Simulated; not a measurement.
**Step by step: formation energy of SrMoO3 (cubic perovskite, Pm-3m) from the elements**

Consider the formation energy of SrMoO3 (cubic perovskite, Pm-3m) from the elements. Reaction: Mo (bcc) + Sr (fcc) + 3/2 O2 (gas) → SrMoO3 (cubic perovskite). Negative: the products are lower in energy. The value is per atom of the solid.

SrMoO3 (cubic perovskite, Pm-3m), 5 atoms in the cell; spin state with PBE: run without spin. Conventional cell: a = b = c = 3.996 Å, α = β = γ = 90.00°.

Method: PAW, neutral cells at 0 K with nuclei at rest, on structures from PBE. The program runs with its PAW set soft_1. Other levels take these structures. The lattices are those relaxed with PBE, so at other levels the solids can be strained. Space groups of crystals are read within 0.01 Å. No Hubbard U is applied.

Total energies of the cells in eV, at zero smearing width. They compare only within one column; the weights balance every element.

```csv
cell,atoms,weight,PBEsol
SrMoO3 (cubic perovskite),5,+1,-10077.07552
Mo (bcc),1,−1,-4897.49075
Sr (fcc),1,−1,-3492.22602
O2 (gas),2,−3/2,-1116.58054
```

PBEsol: (-10077.07552) − (-4897.49075) − (-3492.22602) − 3/2 × (-1116.58054) = -12.488 eV; dividing by 5 atoms gives -2.50 eV/atom.

What follows from the PBEsol value: A formula unit of SrMoO3 has 5 atoms, so it forms with -2.4976 × 5 = -12.488 eV, or -1204.9 kJ/mol at 96.485 kJ/mol per eV.
